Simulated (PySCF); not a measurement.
Gas-phase reaction: 3 (CH₃)₂Si ⇌ 3 Si + 5 H₂ + 2 C₃H₄ (cyclic)

Method: PySCF energies plus ideal-gas RRHO corrections (1 bar). † marks an energy on the PBE0/def2-TZVP geometry and frequencies; other levels use their own. MP2 and CCSD(T) freeze the core. Open shells (unrestricted): Si (multiplicity 3); the rest are closed-shell singlets. Spin-orbit splitting is ignored; it lowers the true energy and changes the entropy of Si. (CH₃)₂Si: computed as isolated molecules; such fragments, hydroxides, amides, oligomers or adducts are transient or little studied in the gas. MP2 isn't extrapolated to the basis-set limit. CCSD(T) isn't extrapolated to the basis-set limit.

MP2/def2-SVP† gives ΔH°(298 K) = 1374 kJ.

Task: What do LDA/def2-TZVP†, CCSD(T)/def2-TZVPP†, PBE/def2-SVP give?

Result: LDA/def2-TZVP†: 1718 kJ; CCSD(T)/def2-TZVPP†: 1455 kJ; PBE/def2-SVP: 1482 kJ. For scale, ΔH°(298 K) is 1374 kJ at this level, 1535 kJ at ωB97M-V/def2-TZVP†, and runs from 1207 to 1718 kJ over the 20 levels computed.
